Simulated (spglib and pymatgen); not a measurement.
Space group Pnma (No. 62); a = 6.1811 Å, b = 8.6414 Å, c = 6.0821 Å, α = β = γ = 90.00°

```json
[
 {"atom": "K", "site": "4c", "symmetry": ".m.", "x": "0.0435", "y": "0.2500", "z": "0.9900"},
 {"atom": "Cd", "site": "4b", "symmetry": "-1", "x": "0.0000", "y": "0.0000", "z": "0.5000"},
 {"atom": "F", "site": "8d", "symmetry": "1", "x": "0.2071", "y": "0.5428", "z": "0.2054"},
 {"atom": "F", "site": "4c", "symmetry": ".m.", "x": "0.4732", "y": "0.2500", "z": "0.0816"}
]
```

### Question
With the formal charges K +1, Cd +2, F -1, give the electrostatic site potentials and the Ewald energy per formula unit.

### Answer
Ewald energy -40.63 eV per KCdF3 (-3920 kJ/mol). Potentials: K (4c) -9.57 V, Cd (4b) -19.79 V, F (8d) 10.67 V, F (4c) 10.76 V (zero of potential: the cell average). This is the point-charge term alone, without repulsion, polarisation or covalency.

The structure is the DFT-relaxed one (GGA, GGA+U or r2SCAN) of Materials Project entry mp-9628. Worked out with spglib and pymatgen to 0.01 Å.
